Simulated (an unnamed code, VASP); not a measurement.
# Ta2NCl2 (Ta2NCl2 MXene bilayer, AA): VASP beside the unnamed code, part 2 of 2

Aim: how closely do two programs agree when they are given the same cell, functional and k mesh? Of the first pair: The structure shown is the start of the unnamed-code relaxation below; VASP solves that cell, so the two are compared at the walk's first step.

VASP 6.6.1 and the unnamed code.

So far: Starting point; the unnamed code: relaxation, PBE with D3(BJ).

### Step 3. VASP: single point, PBE with D3(BJ), start cell, pair 1

Level of this step: PBE with D3(BJ), zero-moment start; plane waves and PAW (Cl, Ta_pv, N) (VASP).

The same cell, functional, mesh and smearing now go to VASP, with its own data sets.

Lines of VASP's logs that name or quote its potential files are left out.

INCAR

```
SYSTEM = Ta2NCl2
PREC = Accurate
ENCUT = 520
EDIFF = 1E-06
NELM = 200
ISMEAR = -1
SIGMA = 0.05
LREAL = .FALSE.
ALGO = Normal
GGA = PE
IVDW = 12
NBANDS = 56
ISPIN = 2
MAGMOM = -0 -0 0 0 0 -0 0 -0 0 0
LASPH = .TRUE.
LMAXMIX = 4
LORBIT = 11
LWAVE = .FALSE.
LCHARG = .FALSE.
ISIF = 2
LDIPOL = .TRUE.
IDIPOL = 3
DIPOL = 0.5 0.5 0.269
LVHAR = .TRUE.
GGA_COMPAT = .FALSE.
NELMDL = -8
KPAR = 2
```

POSCAR

```
Ta2NCl2
1.0
    3.1545800000      0.0000000000      0.0000000000
   -1.5772900000      2.7319460000      0.0000000000
    0.0000000000      0.0000000000     54.2358010000
Cl Ta N
4 4 2
Direct
    0.3333334553      0.6666669107      0.1290660389
    0.6666667277      0.3333334553      0.2407809926
    0.3333334553      0.6666669107      0.2979388098
    0.6666667277      0.3333334553      0.4096537636
    0.6666667277      0.3333334553      0.1619734905
    0.3333334553      0.6666669107      0.2078735409
    0.6666667277      0.3333334553      0.3308462615
    0.3333334553      0.6666669107      0.3767463303
    0.0000000000      0.0000000000      0.1849235157
    0.0000000000      0.0000000000      0.3537962867
```

KPOINTS

```
Automatic mesh
0
Gamma
12 12 1
0 0 0
```

Potentials, in the order of the species: Cl, Ta_pv and N (PBE family, release 64).

Launch:

```sh
$ mpirun -np 2 vasp_std
```

Numbers of over 12 decimals in the logs are rounded to 6 here.

Output:

```text
[banner, memory and clock lines left out]
running    2 mpi-ranks, on    1 nodes
 distrk:  each k-point on    1 cores,    2 groups
 distr:  one band on    1 cores,    1 groups

 POSCAR found type information on POSCAR ClTaN
 POSCAR found :  3 types and      10 ions
 LDA part: xc-table for (Slater+PW92), standard interpolation
|                                                                             |
|           W    W    AA    RRRRR   N    N  II  N    N   GGGG   !!!           |
|           W    W   A  A   R    R  NN   N  II  NN   N  G    G  !!!           |
|           W    W  A    A  R    R  N N  N  II  N N  N  G       !!!           |
|           W WW W  AAAAAA  RRRRR   N  N N  II  N  N N  G  GGG   !            |
|           WW  WW  A    A  R   R   N   NN  II  N   NN  G    G                |
|           W    W  A    A  R    R  N    N  II  N    N   GGGG   !!!           |
|                                                                             |
|     One of the lattice vectors is very long (>50 A), but AMIN is rather     |
|     large. This can spoil convergence since charge sloshing might occur     |
|     along the long lattice vector. If problems with convergence are         |
|     observed, try to decrease AMIN to a smaller value (e.g. 0.01).          |
|     Note: This warning only applies if the self-consistency cycle is        |
|     used.                                                                   |
|                                                                             |

 POSCAR, INCAR and KPOINTS ok, starting setup
 FFT: planning ... GRIDC
 FFT: planning ... GRID_SOFT
 FFT: planning ... GRID
 WAVECAR not read
 entering main loop
       N       E                     dE             d eps       ncg     rms          rms(c)
DAV:   1     0.725065653374E+03    0.72507E+03   -0.40211E+04  5160   0.122E+03
DAV:   2    -0.651480804592E+01   -0.73158E+03   -0.70725E+03  5528   0.301E+02
DAV:   3    -0.837989192422E+02   -0.77284E+02   -0.75640E+02  5192   0.912E+01
DAV:   4    -0.868325429248E+02   -0.30336E+01   -0.29762E+01  5544   0.194E+01
DAV:   5    -0.869281049447E+02   -0.95562E-01   -0.95208E-01  5552   0.325E+00
DAV:   6    -0.869312132649E+02   -0.31083E-02   -0.31063E-02  5592   0.628E-01
DAV:   7    -0.869313603576E+02   -0.14709E-03   -0.14706E-03  5864   0.130E-01
DAV:   8    -0.869313655821E+02   -0.52246E-05   -0.52236E-05  5432   0.247E-02    0.410E+01
DAV:   9    -0.789616854324E+02    0.79697E+01   -0.41084E+01  5512   0.256E+01    0.192E+01
DAV:  10    -0.785838918290E+02    0.37779E+00   -0.36202E+00  5288   0.985E+00    0.865E+00
DAV:  11    -0.791177067354E+02   -0.53381E+00   -0.28140E+00  5304   0.106E+01    0.377E+00
DAV:  12    -0.785236235967E+02    0.59408E+00   -0.23224E+00  5368   0.675E+00    0.136E+00
DAV:  13    -0.784698356695E+02    0.53788E-01   -0.18945E-01  5296   0.243E+00    0.754E-01
DAV:  14    -0.784702528695E+02   -0.41720E-03   -0.43247E-02  5392   0.835E-01    0.438E-01
[...]
DAV:  23    -0.784705571872E+02   -0.41231E-04   -0.19785E-06  3696   0.422E-03    0.274E-03
DAV:  24    -0.784706026708E+02   -0.45484E-04   -0.22111E-06  3392   0.360E-03    0.192E-03
DAV:  25    -0.784706223613E+02   -0.19690E-04   -0.61673E-07  3488   0.229E-03    0.160E-03
DAV:  26    -0.784706379913E+02   -0.15630E-04   -0.50097E-07  3400   0.157E-03    0.123E-03
DAV:  27    -0.784706445586E+02   -0.65673E-05   -0.13073E-07  2928   0.103E-03    0.623E-04
DAV:  28    -0.784706499642E+02   -0.54055E-05   -0.17172E-07  3168   0.102E-03    0.331E-04
DAV:  29    -0.784706513812E+02   -0.14170E-05   -0.72468E-08  2888   0.766E-04    0.410E-04
DAV:  30    -0.784706517587E+02   -0.37756E-06   -0.16036E-08  2656   0.449E-04
   1 F= -.81996122E+02 E0= -.81969933E+02  d E =-.523777E-01  mag=    -0.0000
```

From OUTCAR (step 3):

```text
ion  position               nearest neighbor table
   1  0.333  0.667  0.129-   5 2.55   5 2.55   5 2.55
   2  0.667  0.333  0.241-   6 2.55   6 2.55   6 2.55
   3  0.333  0.667  0.298-   7 2.55   7 2.55   7 2.55
   4  0.667  0.333  0.410-   8 2.55   8 2.55   8 2.55
   5  0.667  0.333  0.162-   9 2.21   9 2.21   9 2.21   1 2.55   1 2.55   1 2.55   6 3.08   6 3.08
                             6 3.08
   6  0.333  0.667  0.208-   9 2.21   9 2.21   9 2.21   2 2.55   2 2.55   2 2.55   5 3.08   5 3.08
                             5 3.08
   7  0.667  0.333  0.331-  10 2.21  10 2.21  10 2.21   3 2.55   3 2.55   3 2.55   8 3.08   8 3.08
                             8 3.08
   8  0.333  0.667  0.377-  10 2.21  10 2.21  10 2.21   4 2.55   4 2.55   4 2.55   7 3.08   7 3.08
                             7 3.08
   9  0.000  0.000  0.185-   5 2.21   6 2.21   6 2.21   5 2.21   5 2.21   6 2.21
  10  0.000  0.000  0.354-   7 2.21   7 2.21   7 2.21   8 2.21   8 2.21   8 2.21

  LATTYP: Found a hexagonal cell.
 ALAT       =     3.1545800000
 C/A-ratio  =    17.1927169385

 Subroutine GETGRP returns: Found 12 space group operations
 (whereof  6 operations were pure point group operations)

The static configuration has the point symmetry C_3v.
 The point group associated with its full space group is D_3d.

 Found     19 irreducible k-points:

   k-points           NKPTS =     19   k-points in BZ     NKDIM =     19   number of bands    NBANDS=     56

   dimension x,y,z NGX =    24 NGY =   24 NGZ =  420
   dimension x,y,z NGXF=    48 NGYF=   48 NGZF=  840

   ENCUT  =  520.0 eV  38.22 Ry    6.18 a.u.   5.87  5.87100.84*2*pi/ulx,y,z

   NELECT =      82.0000    total number of electrons

 k-points in reciprocal lattice and weights: Automatic mesh
   0.00000000  0.00000000  0.00000000       0.007
   0.08333333  0.00000000  0.00000000       0.042
   0.16666667  0.00000000  0.00000000       0.042
   0.25000000  0.00000000  0.00000000       0.042
   0.33333333 -0.00000000  0.00000000       0.042
   0.41666667 -0.00000000  0.00000000       0.042
   0.50000000  0.00000000  0.00000000       0.021
   0.08333333  0.08333333  0.00000000       0.042
   0.16666667  0.08333333  0.00000000       0.083
[...]
0.33333333  0.25000000  0.00000000       0.083
   0.33333333  0.33333333  0.00000000       0.014

 dipolmoment           0.000000      0.000000      0.000004 electrons x Angstroem

 average (electrostatic) potential at core
       1 -98.1078       2 -98.1192       3 -98.1192       4 -98.1078       5 -44.0445
       6 -44.0450       7 -44.0450       8 -44.0446       9 -70.7653      10 -70.7653

 E-fermi :   0.2551

 spin component 1
 k-point     1 :       0.0000    0.0000    0.0000
  band No.  band energies     occupation
    ...
     38      -1.8365      1.00000
     39      -1.0899      1.00000
     40      -1.0899      1.00000
     41      -1.0854      1.00000
     42      -1.0854      1.00000
     43       0.3087      0.25482
     44       0.3250      0.19804
     45       1.0107      0.00000
     46       1.0107      0.00000
     47       1.0133      0.00000
    ...

 k-point     2 :       0.0833    0.0000    0.0000
  band No.  band energies     occupation
    ...
     38      -1.7707      1.00000
     39      -1.3352      1.00000
     40      -1.3030      1.00000
     41      -0.9044      1.00000
     42      -0.8988      1.00000
     43       0.3778      0.07915
     44       0.4495      0.02005
     45       0.7297      0.00008
     46       0.7589      0.00004
     47       1.0087      0.00000
    ...

 k-point     3 :       0.1667    0.0000    0.0000
  band No.  band energies     occupation
    ...
     39      -1.2412      1.00000
     40      -1.0996      1.00000
     41      -0.4066      1.00000
     42      -0.3994      1.00000
     43       0.2449      0.55085
     44       0.3928      0.05986
     45       0.5751      0.00166
     46       0.6172      0.00072
     47       1.1412      0.00000
     48       1.1673      0.00000
    ...

 k-point     4 :       0.2500    0.0000    0.0000
  band No.  band energies     occupation
    ...
     38      -2.9414      1.00000
     39      -0.6502      1.00000
     40      -0.5079      1.00000
     41       0.1079      0.94995
     42       0.1951      0.76851
     43       0.3251      0.19778
     44       0.3346      0.16942
     45       0.6338      0.00051
     46       0.8247      0.00001
     47       1.4682      0.00000
    ...

 k-point     5 :       0.3333   -0.0000    0.0000
  band No.  band energies     occupation
    ...
     37      -3.5662      1.00000
     38      -3.5213      1.00000
     39      -0.0684      0.99845
     40      -0.0278      0.99652
     41       0.1415      0.90652
     42       0.2952      0.30951
     43       1.1063      0.00000
     44       1.1629      0.00000
     45       1.1797      0.00000
     46       1.3685      0.00000
    ...

 k-point     6 :       0.4167   -0.0000    0.0000
  band No.  band energies     occupation
    ...
     36      -4.6253      1.00000
     37      -3.9354      1.00000
     38      -3.8971      1.00000
     39      -0.2230      0.99993
     40      -0.1941      0.99987
     41       1.0935      0.00000
     42       1.2576      0.00000
     43       1.8666      0.00000
     44       1.9121      0.00000
     45       1.9388      0.00000
    ...

 Edisp (eV)   -3.52547

  Total      -3.77882    -3.77882     2.25005     0.00000    -0.00000     0.00000
  in kB     -12.95292   -12.95291     7.71264     0.00000    -0.00000     0.00000
  external pressure =       -6.06 kB  Pullay stress =        0.00 kB

  energy-cutoff  :      520.00
  volume of cell :      467.41
      direct lattice vectors                 reciprocal lattice vectors
     3.154580000  0.000000000  0.000000000     0.316999410  0.183019723  0.000000000
    -1.577290000  2.731946000  0.000000000     0.000000000  0.366039446  0.000000000
     0.000000000  0.000000000 54.235801000     0.000000000  0.000000000  0.018438006

 POSITION                                       TOTAL-FORCE (eV/Angst)
 -----------------------------------------------------------------------------------
     -0.00000      1.82130      7.00000        -0.000000      0.000000     -0.388512
      1.57729      0.91065     13.05895        -0.000000     -0.000000      0.337354
     -0.00000      1.82130     16.15895         0.000000      0.000000     -0.337354
      1.57729      0.91065     22.21790        -0.000000      0.000000      0.388512
      1.57729      0.91065      8.78476        -0.000000     -0.000000      0.399866
     -0.00000      1.82130     11.27419         0.000000     -0.000000     -0.326544
      1.57729      0.91065     17.94371         0.000000      0.000000      0.326544
     -0.00000      1.82130     20.43314         0.000000      0.000000     -0.399866
      0.00000      0.00000     10.02947        -0.000000     -0.000000      0.004208
      0.00000      0.00000     19.18843         0.000000     -0.000000     -0.004208
 -----------------------------------------------------------------------------------
    total drift:                                0.000000     -0.002287     -0.000822

  FREE ENERGIE OF THE ION-ELECTRON SYSTEM (eV)
  ---------------------------------------------------
  free  energy   TOTEN  =       -81.9961220290 eV

  energy  without entropy=      -81.9437443015  energy(sigma->0) =      -81.96993317

 vacuum level on the upper side and lower side of the slab         3.683         3.683

 total charge
# of ion       s       p       d       tot
------------------------------------------
    1        1.607   3.526   0.000   5.133
    2        1.608   3.524   0.000   5.133
    3        1.608   3.524   0.000   5.133
    4        1.607   3.526   0.000   5.133
    5        0.247   6.163   2.457   8.867
    6        0.247   6.163   2.457   8.868
    7        0.247   6.163   2.457   8.868
    8        0.247   6.163   2.457   8.867
    9        1.224   2.504   0.000   3.728
   10        1.224   2.504   0.000   3.728
--------------------------------------------------
tot          9.868  43.761   9.827  63.457

 magnetization (x)
# of ion       s       p       d       tot
------------------------------------------
    1        0.000   0.000   0.000   0.000
    2        0.000   0.000   0.000   0.000
    3        0.000   0.000   0.000   0.000
    4        0.000   0.000   0.000   0.000
    5       -0.000  -0.000  -0.000  -0.000
    6       -0.000  -0.000  -0.000  -0.000
    7       -0.000  -0.000  -0.000  -0.000
    8       -0.000  -0.000  -0.000  -0.000
    9        0.000  -0.000   0.000  -0.000
   10        0.000  -0.000   0.000  -0.000
--------------------------------------------------
tot          0.000  -0.000  -0.000  -0.000

[... 3 further parts left out ...]
```

### Step 4. Side by side

Known differences besides the potentials themselves: the unnamed code cuts the interaction across the vacuum, VASP repeats the sheet with a dipole correction (LDIPOL); the data sets hold 90 valence electrons in the unnamed code (on its default PAW (the set named soft_2) files) and 82 in VASP; the cutoff is 420 eV in the unnamed code and 520 eV in VASP. Total energies have different zeros and are not compared.

Forces (eV/Å; atoms numbered as in POSCAR):

| atom | unnamed code x, y, z | VASP x, y, z |
| --- | --- | --- |
| Cl1 | 0.000, 0.000, -0.361 | 0.000, 0.000, -0.389 |
| Cl2 | 0.000, 0.000, 0.310 | 0.000, 0.000, 0.337 |
| Cl3 | 0.000, 0.000, -0.310 | 0.000, 0.000, -0.337 |
| Cl4 | 0.000, 0.000, 0.361 | 0.000, 0.000, 0.389 |
| Ta5 | 0.000, 0.000, 0.405 | 0.000, 0.000, 0.400 |
| Ta6 | 0.000, 0.000, -0.332 | 0.000, 0.000, -0.327 |
| Ta7 | 0.000, 0.000, 0.332 | 0.000, 0.000, 0.327 |
| Ta8 | 0.000, 0.000, -0.405 | 0.000, 0.000, -0.400 |
| N9 | 0.000, 0.000, 0.005 | 0.000, 0.000, 0.004 |
| N10 | 0.000, 0.000, -0.005 | 0.000, 0.000, -0.004 |

The forces differ by 10 meV/Å r.m.s., which is 5.4 % of the r.m.s. force of 0.188 eV/Å (both taken over all components). Moments aren't recorded for both runs of this pair, so they may hold unlike magnetic states. Where the cell holds vacuum, a pressure given here is an average over it and none of the material.

### Step 5. The unnamed code: relaxation, PBE with D3(BJ)

This run makes the geometry at which the two programs are then compared.

The structure compared here is the end of the unnamed-code relaxation.

This is the run of step 2 again, met here at its other cell.

### Step 6. VASP: single point, PBE with D3(BJ), relaxed cell, pair 2

The same cell, functional, mesh and smearing now go to VASP, with its own data sets.

INCAR is that of step 3.

POSCAR

```
Ta2NCl2
1.0
    3.0437052532      0.0000000000      0.0000000000
   -1.5218526266      2.6359260709      0.0000000000
    0.0000000000      0.0000000000     54.2358009047
Cl Ta N
4 4 2
Direct
    0.3333333333      0.6666666667      0.1230573856
    0.6666666667      0.3333333333      0.2411169079
    0.3333333333      0.6666666667      0.2976029033
    0.6666666667      0.3333333333      0.4156624262
    0.6666666667      0.3333333333      0.1571339903
    0.3333333333      0.6666666667      0.2071645804
    0.6666666667      0.3333333333      0.3315552310
    0.3333333333      0.6666666667      0.3815858211
    0.0000000000      0.0000000000      0.1821637934
    0.0000000000      0.0000000000      0.3565560196
```

KPOINTS is that of step 3.

Launch:

```sh
$ mpirun -np 2 vasp_std
```

Output:

```text
[banner, memory and clock lines left out]
running    2 mpi-ranks, on    1 nodes
[...]
LDA part: xc-table for (Slater+PW92), standard interpolation
 [... a notice as in an earlier step ...]

 POSCAR, INCAR and KPOINTS ok, starting setup
[...]
entering main loop
       N       E                     dE             d eps       ncg     rms          rms(c)
DAV:   1     0.731712270954E+03    0.73171E+03   -0.40581E+04  5168   0.123E+03
DAV:   2    -0.919289616101E+01   -0.74091E+03   -0.71466E+03  5448   0.308E+02
DAV:   3    -0.839074734047E+02   -0.74715E+02   -0.72847E+02  5168   0.910E+01
DAV:   4    -0.867599647130E+02   -0.28525E+01   -0.28080E+01  5464   0.190E+01
[...]
DAV:  28    -0.786041672488E+02   -0.28089E-05   -0.62826E-08  2848   0.714E-04    0.201E-04
DAV:  29    -0.786041686033E+02   -0.13544E-05   -0.32393E-08  2792   0.487E-04    0.185E-04
DAV:  30    -0.786041691941E+02   -0.59082E-06   -0.24848E-08  2872   0.340E-04
   1 F= -.82269061E+02 E0= -.82253145E+02  d E =-.318321E-01  mag=    -0.0000
```

Parts of OUTCAR (step 6):

```text
 Edisp (eV)   -3.66489

  Total       0.15375     0.15375     0.31654    -0.00000    -0.00000     0.00000
  in kB       0.56611     0.56611     1.16551    -0.00000    -0.00000     0.00000
  external pressure =        0.77 kB  Pullay stress =        0.00 kB

 POSITION                                       TOTAL-FORCE (eV/Angst)
 -----------------------------------------------------------------------------------
     -0.00000      1.75728      6.67412        -0.000000      0.000000     -0.023244
      1.52185      0.87864     13.07717        -0.000000     -0.000000      0.024001
     -0.00000      1.75728     16.14073         0.000000      0.000000     -0.024001
      1.52185      0.87864     22.54378         0.000000     -0.000000      0.023244
      1.52185      0.87864      8.52229         0.000000      0.000000     -0.019328
     -0.00000      1.75728     11.23574        -0.000000      0.000000      0.018754
      1.52185      0.87864     17.98216         0.000000      0.000000     -0.018754
     -0.00000      1.75728     20.69561        -0.000000      0.000000      0.019328
      0.00000      0.00000      9.87980        -0.000000     -0.000000     -0.001280
      0.00000      0.00000     19.33810        -0.000000      0.000000      0.001280
 -----------------------------------------------------------------------------------
    total drift:                               -0.000000     -0.000000      0.000488

  FREE ENERGIE OF THE ION-ELECTRON SYSTEM (eV)
  ---------------------------------------------------
  free  energy   TOTEN  =       -82.2690609689 eV

  energy  without entropy=      -82.2372288198  energy(sigma->0) =      -82.25314489

 magnetization (x)
# of ion       s       p       d       tot
------------------------------------------
    1        0.000   0.000   0.000   0.000
    2        0.000   0.000   0.000   0.000
    3        0.000   0.000   0.000   0.000
    4        0.000   0.000   0.000   0.000
    5       -0.000  -0.000  -0.000  -0.000
    6       -0.000  -0.000  -0.000  -0.000
    7       -0.000  -0.000  -0.000  -0.000
    8       -0.000  -0.000  -0.000  -0.000
    9        0.000   0.000   0.000   0.000
   10        0.000   0.000   0.000   0.000
--------------------------------------------------
tot          0.000   0.000  -0.000  -0.000

[... 1 part as in an earlier step ...]

[... 2 further parts left out ...]
[key lines of the parts left out:]
E-fermi :   0.3372
```

### Step 7. Side by side

What differs besides the data sets and the points named for the pairs above, as far as they apply: the data sets hold 90 valence electrons in the unnamed code (on its default PAW (the set named soft_2) files) and 82 in VASP. Total energies have different zeros and are not compared.

The largest component of a force difference here is 24 meV/Å. Where the cell holds vacuum, a pressure given here is an average over it and none of the material.

### Step 8. Results

| Item | Value |
| --- | --- |
| r.m.s. force difference (single point, PBE with D3(BJ), start cell, pair 1) | 10 meV/Å |
| r.m.s. force difference (single point, PBE with D3(BJ), relaxed cell, pair 2) | 11 meV/Å |

**Reading.** The r.m.s. force difference is 11 meV/Å (single point, PBE with D3(BJ), relaxed cell, pair 2), within the 12 meV/Å picked in this series as the mark of a large difference. The data sets hold unlike numbers of valence electrons (90 in the unnamed code and 82 in VASP), so part of the differences may come from the potentials. Such differences can come from data sets, numerical settings and the points named under the comparisons, not from the functional's error against experiment.

[Lines on the potential files, build, host, timing and source positions are cut from VASP's logs without a mark.]

[Logs are printed without paths, hosts, clocks, repeated set-up lines and the standing remarks that a program may print on its own settings, such as how far it seeks lower states.]

[Hosts, paths, dates, database ids (printed as entryN), source tags and the programs' standing remarks are cut or masked in the printed files.]

[VASP runs that did not converge can be left out without a line of their own.]
